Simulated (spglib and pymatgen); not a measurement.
TmCuSi: a form to analyse

Space group P6₃/mmc (No. 194); a = b = 4.085 Å, c = 7.334 Å, α = β = 90.00°, γ = 120.00°

```
atom  site  symmetry       x       y       z
----  ----  --------  ------  ------  ------
Tm      2a      -3m.  0.0000  0.0000  0.0000
Si      2d      -6m2  0.6667  0.3333  0.2500
Cu      2c      -6m2  0.3333  0.6667  0.2500
```

### Question
Which lines does a powder of this crystal give with Cu Kα1 radiation (λ = 1.54056 Å)?

### Answer
Simulated powder pattern, Cu Kα1, λ = 1.54056 Å (kinematic, ideal powder, no thermal factors, no anomalous dispersion; the 30 strongest lines at most, above 1 %, up to 2θ = 90°):

```csv
2θ (°),d (Å),I/Imax (%),hkl
24.25,3.667,4.3,(0002)
25.15,3.538,35,(1 0 -1 0)
27.98,3.186,4.6,(1 0 -1 1)
35.22,2.546,100,(1 0 -1 2)
44.31,2.043,39,(1 1 -2 0)
45.04,2.011,1.3,(1 0 -1 3)
49.69,1.833,9.3,(0004)
51.15,1.784,4.3,(1 1 -2 2)
51.63,1.769,5.5,(2 0 -2 0)
56.48,1.628,8.4,(1 0 -1 4)
57.83,1.593,24,(2 0 -2 2)
68.74,1.364,21,(1 1 -2 4)
70.35,1.337,4.4,(2 1 -3 0)
74.47,1.273,3.8,(2 0 -2 4)
75.64,1.256,21,(2 1 -3 2)
81.56,1.179,6.4,(3 0 -3 0)
83.63,1.155,8.3,(1 0 -1 6)
86.65,1.123,1.1,(3 0 -3 2)
```

The structure is the DFT-relaxed one (GGA, GGA+U or r2SCAN) of Materials Project entry mp-8123. By spglib and pymatgen, symprec 0.01 Å.
